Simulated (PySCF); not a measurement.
Gas-phase reaction: Ga₂H₆ + 2 N → 2 GaNH₂ + H₂

Method: PySCF energies plus ideal-gas RRHO corrections (1 bar). † marks an energy on the PBE0/def2-TZVP geometry and frequencies. CCSD(T) freezes the core. Open shells (unrestricted): N (multiplicity 4); the rest are closed-shell singlets. Ga: all electrons, no relativistic terms. Ga₂H₆, GaNH₂: computed as isolated molecules; such fragments, hydroxides, amides, oligomers or adducts are transient or little studied in the gas. CCSD(T) isn't extrapolated to the basis-set limit.

PBE0/def2-SVP† gives ΔH°(298 K) = -895 kJ.

Task: What do ωB97M-V/def2-TZVP†, CCSD(T)/def2-TZVPP†, PBE0/def2-QZVP† give?

Result: ωB97M-V/def2-TZVP†: -931 kJ; CCSD(T)/def2-TZVPP†: -838 kJ; PBE0/def2-QZVP†: -928 kJ. For scale, ΔH°(298 K) is -895 kJ at this level, -931 kJ at ωB97M-V/def2-TZVP†, and runs from -1091 to -354 kJ over the 19 levels computed.
